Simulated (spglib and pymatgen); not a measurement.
SrSeO$_{4}$ in P2₁/c

Space group P2₁/c (No. 14); a = 6.879 Å, b = 7.361 Å, c = 8.677 Å, α = γ = 90.00°, β = 127.12°

| atom | site | symmetry | x | y | z |
|---|---|---|---|---|---|
| Sr | 4e | 1 | 0.1777 | 0.6561 | 0.2785 |
| Se | 4e | 1 | 0.3084 | 0.1647 | 0.1938 |
| O | 4e | 1 | 0.5902 | 0.2155 | 0.3768 |
| O | 4e | 1 | 0.3283 | 0.1110 | 0.0186 |
| O | 4e | 1 | 0.1915 | 0.0035 | 0.2475 |
| O | 4e | 1 | 0.1142 | 0.3374 | 0.1147 |

Task: How many optical modes are there at Γ, of which symmetry, and which show in IR and Raman spectra?

Result: Point group 2/m, 24 atoms in the primitive cell, 72 modes. Γ = 18Ag + 18Bg + 18Au + 18Bu. Acoustic: Au + 2Bu. IR active: 17Au + 16Bu. Raman active: 18Ag + 18Bg. Silent: none. (Labels as in phonopy's character tables, standard setting.)

The structure is the DFT-relaxed one (GGA, GGA+U or r2SCAN) of Materials Project entry mp-4092. (spglib and pymatgen; tolerance 0.01 Å.)
